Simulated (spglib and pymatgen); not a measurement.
```cif
data_Au8Li40O32
_chemical_formula_sum 'Li40 Au8 O32'
_space_group_name_H-M_alt 'Fddd :1'
_space_group_IT_number 70
_space_group_name_Hall 'F 2 2 -1d'
_cell_length_a 5.86117
_cell_length_b 7.29734
_cell_length_c 18.81626
_cell_angle_alpha 90.000
_cell_angle_beta 90.000
_cell_angle_gamma 90.000
loop_
_atom_site_label
_atom_site_type_symbol
_atom_site_symmetry_multiplicity
_atom_site_Wyckoff_symbol
_atom_site_fract_x
_atom_site_fract_y
_atom_site_fract_z
_atom_site_occupancy
Li1 Li 8 a 0.00000 0.00000 0.00000 1
Li2 Li 16 g 0.00000 0.00000 0.35404 1
Li3 Li 16 g 0.00000 0.00000 0.14064 1
Au1 Au 8 b 0.50000 0.50000 0.50000 1
O1 O 32 h 0.25210 0.00227 0.07386 1
```

Problem. Describe the stacking of atomic layers parallel to (010) and the surface mesh of an ideal cut.

Solution. Surface mesh 5.861 Å × 9.854 Å, angle 107.3°, area 55.14 Å². The stacking repeats (up to a lateral shift) every 3.649 Å. Layers (atoms within 0.1 Å grouped), per mesh:

```json
[
 {"layer": "1", "height (Å)": "0.02", "atoms": "O4 Au Li5", "formal charge": "0", "gap to next (Å)": "1.82"},
 {"layer": "2", "height (Å)": "1.84", "atoms": "O4 Au Li5", "formal charge": "0", "gap to next (Å)": "1.82"}
]
```

With formal charges Li +1, Au +3, O -2: every layer is neutral, Tasker type I (non-polar).

The structure is the DFT-relaxed one (GGA, GGA+U or r2SCAN) of Materials Project entry mp-757242. Worked out with spglib and pymatgen to 0.01 Å.
